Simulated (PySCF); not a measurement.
C₂HF₄, multiplicity 2. Atoms are numbered in the order given.

```xyz
7

F      1.1917    -1.3457    -0.3697
C      0.7102    -0.1194    -0.3601
F      1.3755     0.6639     0.4563
C     -0.7850    -0.0408    -0.2655
F     -1.1967    -0.3358     0.9889
F     -1.1819     1.2083    -0.5509
H     -1.2488    -0.7549    -0.9673
```
Charge 0, spin multiplicity 2.

The structure is a stationary point at PBE0-D3(BJ)/def2-SVP. The isomer is the one that the SMILES or the coordinates give; other isomers of the formula were not compared. The values are those of a single conformer.

All values below come from ωB97X/def2-TZVP (PySCF).

ESP charges are fitted to the potential on shells at 1.4 to 2.0 van der Waals radii. Atomic charges (e):

| atom | ESP fit | Löwdin | Mulliken | meta-Löwdin | Mulliken spin |
|---|---|---|---|---|---|
| F1 | -0.08 | 0.23 | -0.15 | -0.23 | 0.06 |
| C2 | 0.08 | -0.45 | 0.27 | 0.45 | 0.84 |
| F3 | -0.04 | 0.24 | -0.14 | -0.22 | 0.06 |
| C4 | 0.22 | -0.50 | 0.29 | 0.43 | 0.01 |
| F5 | -0.15 | 0.16 | -0.19 | -0.29 | 0.03 |
| F6 | -0.16 | 0.18 | -0.18 | -0.28 | 0.00 |
| H7 | 0.13 | 0.14 | 0.10 | 0.13 | 0.00 |

### Question
Give the Mayer and Wiberg (Löwdin basis) orders of the bonds. (The exact figures need the calculation; the answer reports its results.)

### Answer

```json
[
 {"bond": "F1–C2", "Mayer": "1.12", "Wiberg": "1.88"},
 {"bond": "C2–F3", "Mayer": "1.14", "Wiberg": "1.90"},
 {"bond": "C2–C4", "Mayer": "0.96", "Wiberg": "1.25"},
 {"bond": "C4–F5", "Mayer": "1.07", "Wiberg": "1.74"},
 {"bond": "C4–F6", "Mayer": "1.09", "Wiberg": "1.76"},
 {"bond": "C4–H7", "Mayer": "0.97", "Wiberg": "0.86"}
]
```
